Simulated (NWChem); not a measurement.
|  | SMILES | formula | geometry optimised at |
|---|---|---|---|
| A | [NH2][Pb][SiH3] | PbSiNH5, singlet | PBE0/def2-SVP |
| B | C=C=C[SiH2]F | C3H5FSi | B3LYP/6-31G* (spherical d) |
| C | [TiH3][I] | TiH3I | PBE0/def2-SVP |
| D | OB(O)[AsH2] | BAsH4O2 | PBE0/def2-SVP |

Q: Rank by lowest singlet excitation energy, lowest first, as NWChem gives it at PBE/def2-SVP, full TDDFT; def2 core potentials past Kr. Flexible species stand in one conformer each, which need not be the lowest.

A: A (2.68 eV), C (3.03 eV), B (5.07 eV), D (5.99 eV)
